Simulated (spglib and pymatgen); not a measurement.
Ba2CoSi2O7: a form to analyse

A powder of Ba₂CoSi₂O₇ is tetragonal.

Simulated powder pattern, Fe Kα, λ = 1.93735 Å (kinematic, ideal powder, no thermal factors, no anomalous dispersion; the 18 strongest lines at most, above 1 %, up to 2θ = 90°):

```tsv
2θ (°)	I/Imax (%)
20.34	7.6
27.94	19
30.18	16
33.99	37
36.67	100
41.36	13
43.21	22
52.05	23
57.38	11
59.21	8.6
61.36	19
61.53	14
62.76	5.1
63.29	13
72.35	11
73.17	6.6
74.78	4.9
81.30	12
```

**Question.** What lattice and cell parameters give these lines?

**Answer.** Centring P, a = b = 8.3192 Å, c = 5.4856 Å, α = β = γ = 90.00°. Lines: 20.34° (001), 27.94° (111), 30.18° (210), 33.99° (201), 36.67° (211), 41.36° (002), 43.21° (310), 52.05° (212), 57.38° (410), 59.21° (330), 61.36° (312), 61.53° (411), 62.76° (420), 63.29° (331), 72.35° (213), 73.17° (412), 74.78° (332), 81.30° (521). The structure behind the pattern has space group P-42₁m (No. 113); the lines alone need not fix it.

Coordinates from mp-510015 of the Materials Project (computed, not measured). By spglib and pymatgen, symprec 0.01 Å.
